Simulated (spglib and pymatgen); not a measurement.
# LaYbS$_{3}$ in Pnma

Space group Pnma (No. 62); a = 7.764 Å, b = 8.968 Å, c = 7.167 Å, α = 90.00°, β = 90.00°, γ = 90.00°

| atom | site | symmetry | x | y | z |
|---|---|---|---|---|---|
| La | 4c | .m. | 0.0976 | 0.2500 | 0.0210 |
| Yb | 4b | -1 | 0.0000 | 0.0000 | 0.5000 |
| S | 8d | 1 | 0.3076 | 0.0836 | 0.3152 |
| S | 4c | .m. | 0.0892 | 0.7500 | 0.3132 |

### Question
List all atoms of the conventional cell.

### Answer
20 atoms, in fractional coordinates:

```csv
atom,x,y,z
La,0.0976,0.2500,0.0210
La,0.4024,0.7500,0.5210
La,0.5976,0.2500,0.4790
La,0.9024,0.7500,0.9790
Yb,0.0000,0.0000,0.5000
Yb,0.0000,0.5000,0.5000
Yb,0.5000,0.0000,0.0000
Yb,0.5000,0.5000,0.0000
S,0.1924,0.5836,0.8152
S,0.1924,0.9164,0.8152
S,0.3076,0.0836,0.3152
S,0.3076,0.4164,0.3152
S,0.6924,0.5836,0.6848
S,0.6924,0.9164,0.6848
S,0.8076,0.0836,0.1848
S,0.8076,0.4164,0.1848
S,0.0892,0.7500,0.3132
S,0.4108,0.2500,0.8132
S,0.5892,0.7500,0.1868
S,0.9108,0.2500,0.6868
```

The structure is the DFT-relaxed one (GGA, GGA+U or r2SCAN) of Materials Project entry mp-21106. Worked out with spglib and pymatgen to 0.01 Å.
